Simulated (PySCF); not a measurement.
Si(Br)(OH)3 (BrH₃O₃Si), SMILES O[Si](O)(O)Br.

Geometry: PBE0-D3(BJ)/def2-SVP. The values are those of a single conformer.

These are PBE0-D3(BJ)/def2-SVP (PySCF) values and carry that method's errors.

Frequencies are harmonic and unscaled.

Modes within 1.5 cm⁻¹ of each other (mostly degenerate sets) share a row, with their intensities summed.

Computed harmonic wavenumbers and intensities:
```
mode   ν (cm⁻¹)  IR (km/mol)  moving atoms (share of kinetic energy)
-----  --------  -----------  --------------------------------------
1–2         107         81.4                          H 73 %, O 21 %
3–4         245         79.4                 O 57 %, H 28 %, Si 10 %
5           254         72.9                 H 56 %, O 24 %, Br 20 %
6           293        116.9                 H 40 %, O 36 %, Br 21 %
7–8         328         38.1                 O 69 %, Si 15 %, H 15 %
9           471        180.2                 Si 58 %, O 29 %, Br 9 %
10–11       796        446.6                          H 74 %, O 26 %
12          812        171.3                           H 90 %, O 9 %
13          829        172.7                         O 78 %, Si 20 %
14–15      1012        307.9                 Si 47 %, O 41 %, H 11 %
16–17      3938        383.3                                  H 94 %
18         3940          1.1                                  H 94 %
```
